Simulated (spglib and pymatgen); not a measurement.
## Bi2Te2Se: a form to analyse

```
CELL_PARAMETERS angstrom
      2.16097     1.24764    10.58557
     -2.16097     1.24764    10.58557
      0.00000    -2.49527    10.58557
ATOMIC_POSITIONS crystal
  Bi 0.60828 0.60828 0.60828
  Bi 0.39172 0.39172 0.39172
  Te 0.21960 0.21960 0.21960
  Te 0.78040 0.78040 0.78040
  Se 0.00000 0.00000 0.00000
```

Question: Compute the reciprocal basis b1, b2, b3 (a_i·b_j = 2π δ_ij).

Answer: rows in 1/Å:
```
 1.4538   0.8393   0.1979
-1.4538   0.8393   0.1979
 0.0000  -1.6787   0.1979
```

Zone volume 1.449 Å⁻³.

Question: How many irreducible k-points remain of a Γ-centred 10×10×10 mesh, with time reversal?

Answer: 116 of 1000.

Structure: Materials Project mp-29666, relaxed with DFT. By spglib and pymatgen, symprec 0.01 Å.
